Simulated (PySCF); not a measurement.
Gas-phase reaction: 3 (CH3)2Si + C3H3 (propargyl) ⇌ 3 SiH3 + 3 C3H4 (propyne)

Computed with PySCF and rigid-rotor harmonic-oscillator thermochemistry at 1 bar. † marks an energy on the PBE0/def2-TZVP geometry and frequencies; other levels use their own. CCSD(T) freezes the core. 6-31G* has spherical d functions here. Open shells (unrestricted): C3H3 (propargyl) (multiplicity 2), SiH3 (multiplicity 2); the rest are closed-shell singlets. B3LYP is the form with VWN-RPA correlation. No R ln 2 is added for the mirror-image form of (CH3)2Si. (CH3)2Si: computed as isolated molecules; such fragments, hydroxides, amides, oligomers or adducts are transient or little studied in the gas. CCSD(T) isn't extrapolated to the basis-set limit; its ΔH°(298 K) is 297.3 kJ in def2-SVP and 347.1 kJ in def2-TZVPP. The harmonic model lacks anharmonicity and excited electronic states, which grow with temperature; levels with a mode under 35 cm⁻¹ are left out. Internal rotation in (CH3)2Si is treated as a harmonic vibration of one conformer, which makes the entropy rough. Warning, large T1 diagnostic: C3H3 (propargyl) (CCSD(T)/def2-SVP†). Warning, spin contamination: C3H3 (propargyl) (CCSD(T)/def2-SVP†).

ΔH° and ΔS° at 298 K: B3LYP/6-31G* 349 kJ, 240 J/K; B3LYP/def2-TZVP† 324 kJ, 246 J/K; CCSD(T)/def2-SVP† 297 kJ, 246 J/K.

Question: With the heat capacities included, give log10 K (1 bar) at 600, 1000, 1200, 1600, 1800 K from B3LYP/6-31G*, B3LYP/def2-TZVP†, CCSD(T)/def2-SVP†.

Answer: 
```csv
T (K),B3LYP/6-31G*,B3LYP/def2-TZVP†,CCSD(T)/def2-SVP†
600,-18.0,-15.5,-13.2
1000,-6.0,-4.5,-3.1
1200,-3.1,-1.8,-0.6
1600,0.5,1.5,2.4
1800,1.7,2.6,3.4
```
